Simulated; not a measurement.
A run for the program: U-B3LYP/cc-pVTZ on BH3OSe (SMILES OB[SeH]), a point of a bond scan (R = 2.600 Å).

Input for the program:
```yaml
crystal:
  periodic: [false, false, false]
  atoms:
    - {symbol: B, position_ang: [-0.63772716, 0.64428711, -0.86271898]}
    - {symbol: H, position_ang: [-1.32555896, 0.17458049, -1.71068208]}
    - {symbol: O, position_ang: [-0.51682332, 1.98782025, -0.80303448]}
    - {symbol: H, position_ang: [1.01215903, 2.90139943, 1.09115498]}
    - {symbol: Se, position_ang: [0.22537263, -0.64587293, 0.33452175]}
    - {symbol: H, position_ang: [0.93664535, 0.33491859, 1.17629622]}
basis:
  gaussian:
    orbitals: cc-pVTZ
hamiltonian:
  xc: {name: B3LYP}
magnetization: {spin_polarized: true, initial_magnetization: 0}
```

Q: Predict the final total energy.

A: -2503.4577 hartree. Its determinant has ⟨S²⟩ = 0.95, a mixture of spin states.

Q: How many basis functions does it have, and what does it roughly cost on one machine?

A: 145 functions; about 23 core-seconds (a rough figure).
